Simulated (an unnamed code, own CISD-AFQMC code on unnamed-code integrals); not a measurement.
H4Si2, SMILES `[SiH2]=[SiH2]` (lower singlet) (charge 0, multiplicity 1). This singlet lies 1.08 eV below the relaxed triplet at the level composite: frozen-core CCSD(T) with HF/cc-pVQZ and the correlation energy extrapolated as X^-3 from cc-pVTZ and cc-pVQZ, plus CCSDT(Q) minus CCSD(T) in cc-pVDZ // B3LYP-D3(BJ)/def2-TZVP (unnamed code).

Z-matrix (Å, degrees):
```
Si
H 1 1.4786
H 1 1.4786 2 112.54
Si 1 2.1592 2 119.19 3 146.81
H 4 1.4786 1 119.19 2 180.00
H 4 1.4786 5 112.54 1 146.80
```
Charge 0, multiplicity 1.

Frozen-core energies in cc-pVDZ from the unnamed code at a geometry from B3LYP-D3(BJ)/def2-TZVP; the HF reference has <S^2> = 0.00 (restricted, and unstable towards unrestricted orbitals) and the T1 diagnostic is 0.017.

```csv
level,energy (Ha),difference from CCSDTQ (mHa)
HF,-580.11255,256.44
MP2,-580.31380,55.19
CCSD,-580.35752,11.47
CCSD(T),-580.36684,2.15
CCSDT,-580.36835,0.64
CCSDT(Q),-580.36897,0.02
"phaseless AFQMC, CISD trial (own CISD-AFQMC code on the unnamed code integrals; ±0.32 mHa)",-580.36820,0.79
CCSDTQ,-580.36899,0.00
```
